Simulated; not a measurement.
Molecule: SiF, net charge 0, doublet state. 
Coordinates optimised at B3LYP-D3(BJ)/def2-TZVP:
```xyz
2

Si     0.0000     0.0000    -0.6335
F      0.0000     0.0000     0.9854
```
Charge 0, spin multiplicity 2.

Basis-set convergence of Hartree-Fock and MP2 correlation energies (hartree) with the program. Cores are frozen in the correlated levels unless marked. UHF or UKS for open shells. No spin-orbit coupling. No relativistic terms.

```tsv
basis	functions	E(HF)	E(corr, MP2)
def2-SVP	32	-388.18144	-0.24539
def2-TZVPP	73	-388.41875	-0.32504
def2-QZVPP	127	-388.43267	-0.35578
```

Extrapolating the two largest sets (X = 3 and 4) as X^-3: E(corr) = (64·(-0.35578) - 27·(-0.32504))/37 = -0.3782 Eh, an estimate of the basis-set limit. The largest set recovers 94.1 % of it, the smallest 64.9 %.
